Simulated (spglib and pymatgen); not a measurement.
## Dy(SiRh)2 in I4/mmm

Space group I4/mmm (No. 139); a = b = 4.037 Å, c = 9.939 Å, α = β = γ = 90.00°

```tsv
atom	site	symmetry	x	y	z
Dy	2a	4/mmm	0.0000	0.0000	0.0000
Si	4e	4mm	0.0000	0.0000	0.3780
Rh	4d	-4m2	0.0000	0.5000	0.2500
```

The cell is strained by +3 % along [111]; perpendicular directions and fractional coordinates are kept.

What space group results, and how do the sites split?

Monoclinic, point group 2/m (order 4, from 16), Pearson symbol mS10. Geometry alone; nothing is said of energy. Sites in one of the equivalent settings:

Space group C2/m (No. 12); a = 5.7516 Å, b = 5.7086 Å, c = 5.7752 Å, α = 90.00°, β = 118.39°, γ = 90.00°

```json
[
 {"atom": "Dy", "site": "2a", "symmetry": "2/m", "x": "0.0000", "y": "0.0000", "z": "0.0000"},
 {"atom": "Si", "site": "4i", "symmetry": "m", "x": "0.1220", "y": "0.5000", "z": "0.2439"},
 {"atom": "Rh", "site": "4h", "symmetry": "2", "x": "0.5000", "y": "0.2500", "z": "0.5000"}
]
```

The structure is the DFT-relaxed one (GGA, GGA+U or r2SCAN) of Materials Project entry mp-2893. (spglib and pymatgen; tolerance 0.01 Å.)
